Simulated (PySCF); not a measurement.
Gas-phase reaction: 4 Ga(CH3)3 = 2 Ga2H6 + 3 C2H6 + 3 C2H2 (acetylene)

Method: PySCF energies plus ideal-gas RRHO corrections (1 bar). † marks an energy on the PBE0/def2-TZVP geometry and frequencies; other levels use their own. CCSD(T) freezes the core. All species are closed-shell singlets. Ga: all electrons, no relativistic terms. Methyl groups turn as free rotors in Ga(CH3)3. Ga2H6: computed as isolated molecules; such fragments, hydroxides, amides, oligomers or adducts are transient or little studied in the gas. CCSD(T) isn't extrapolated to the basis-set limit. The harmonic model lacks anharmonicity and excited electronic states, which grow with temperature; levels with a mode under 35 cm⁻¹ are left out. Internal rotation in C2H6 is treated as a harmonic vibration of one conformer, which makes the entropy rough.

ΔH° and ΔS° at 298 K: CCSD(T)/def2-SVP† 772 kJ, 453 J/K; PBE/def2-SVP 870 kJ, 449 J/K; PBE/def2-TZVP† 872 kJ, 453 J/K; PBE0/def2-QZVP† 916 kJ, 453 J/K; PBE0/def2-TZVP 914 kJ, 453 J/K.

Problem. With the heat capacities included, give log10 K (1 bar) at 500, 600, 800, 1000, 1200 K from CCSD(T)/def2-SVP†, PBE/def2-SVP, PBE/def2-TZVP†, PBE0/def2-QZVP†, PBE0/def2-TZVP.

Solution. 
| T (K) | CCSD(T)/def2-SVP† | PBE/def2-SVP | PBE/def2-TZVP† | PBE0/def2-QZVP† | PBE0/def2-TZVP |
|---|---|---|---|---|---|
| 500 | -57.0 | -67.4 | -67.4 | -72.0 | -71.8 |
| 600 | -43.5 | -52.2 | -52.2 | -56.0 | -55.8 |
| 800 | -26.5 | -33.1 | -33.0 | -35.9 | -35.8 |
| 1000 | -16.3 | -21.7 | -21.5 | -23.8 | -23.7 |
| 1200 | -9.4 | -13.9 | -13.8 | -15.7 | -15.6 |
